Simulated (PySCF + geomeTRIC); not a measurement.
All values below come from PBE0-D4/def2-TZVP in PySCF + geomeTRIC. fastk is a local helper that only speeds up exchange builds. No frequencies were computed at this level.

```python
import json, numpy as np
from pyscf import gto, dft
from fastk import lowrank_exchange
atoms = """
Cl     2.085948    -0.451239    -0.006940
C      0.567386     0.340944     0.000233
C     -0.567386    -0.340945    -0.000233
Cl    -2.085948     0.451239     0.006940
H      0.619725     1.418155     0.005038
H     -0.619725    -1.418155    -0.005038
"""
def scf(charge, spin, dm0=None):
    mol = gto.M(atom=atoms, basis='def2-tzvp', ecp={}, charge=charge, spin=spin, verbose=3, max_memory=3780)
    mf = dft.KS(mol, xc='pbe0').density_fit(auxbasis="def2-universal-jkfit")
    mf.disp = 'd4'
    mf.grids.level = 3
    mf.conv_tol = 1e-8
    mf.max_cycle = 60
    mf.kernel(dm0)
    if not mf.converged:
        mf = mf.newton().run(mf.mo_coeff, mf.mo_occ).undo_soscf()
    return mf
mf = scf(0, 0)
from pyscf.geomopt.geometric_solver import kernel as optimize
path = []
done, mol = optimize(mf, maxsteps=80, assert_convergence=False, callback=lambda env: path.append((env["energy"], bool(env["g_scanner"].converged))))
res = dict(converged=bool(done and path[-1][1]), energy=path[-1][0], path=[e for e, c in path], xyz=mol.atom_coords(unit="Angstrom").tolist(), nao=mol.nao)
json.dump(res, open("result.json", "w"))
```

Output:

```
converged SCF energy = -997.450797473301
Geometry optimization cycle 1
converged SCF energy = -997.450797473297
cycle 1: E = -997.450797473  dE = -997.451  norm(grad) = 0.00686451
Geometry optimization cycle 2
converged SCF energy = -997.450798137804
cycle 2: E = -997.450798138  dE = -6.64508e-07  norm(grad) = 0.00317977
Geometry optimization cycle 3
converged SCF energy = -997.450821035533
cycle 3: E = -997.450821036  dE = -2.28977e-05  norm(grad) = 0.00175755
Geometry optimization cycle 4
converged SCF energy = -997.450826426982
cycle 4: E = -997.450826427  dE = -5.39145e-06  norm(grad) = 0.000243285
Geometry optimization cycle 5
converged SCF energy = -997.450826462211
cycle 5: E = -997.450826462  dE = -3.52295e-08  norm(grad) = 0.000111725
<class 'geometric.internal.Distance'> : 5
<class 'geometric.internal.Angle'> : 4
<class 'geometric.internal.OutOfPlane'> : 2
<class 'geometric.internal.Dihedral'> : 4
<class 'geometric.internal.TranslationX'> : 1
<class 'geometric.internal.TranslationY'> : 1
<class 'geometric.internal.TranslationZ'> : 1
<class 'geometric.internal.RotationA'> : 1
<class 'geometric.internal.RotationB'> : 1
<class 'geometric.internal.RotationC'> : 1
Step    0 : Gradient = 2.802e-03/4.238e-03 (rms/max) Energy = -997.4507974733
Step    1 : Displace = 5.950e-03/7.789e-03 (rms/max) Trust = 1.000e-01 (=) Grad = 1.298e-03/1.931e-03 (rms/max) E (change) = -997.4507981378 (-6.645e-07) Quality = 0.017
Step    2 : Displace = 2.960e-03/3.764e-03 (rms/max) Trust = 2.975e-03 (-) Grad = 7.175e-04/1.141e-03 (rms/max) E (change) = -997.4508210355 (-2.290e-05) Quality = 0.935
Step    3 : Displace = 2.129e-03/2.718e-03 (rms/max) Trust = 4.207e-03 (+) Grad = 9.932e-05/1.459e-04 (rms/max) E (change) = -997.4508264270 (-5.391e-06) Quality = 0.960
Step    4 : Displace = 2.124e-04/3.003e-04 (rms/max) Trust = 5.950e-03 (+) Grad = 4.561e-05/6.736e-05 (rms/max) E (change) = -997.4508264622 (-3.523e-08) Quality = 0.541
Converged! =D
```

Cost: roughly 70 core-seconds.
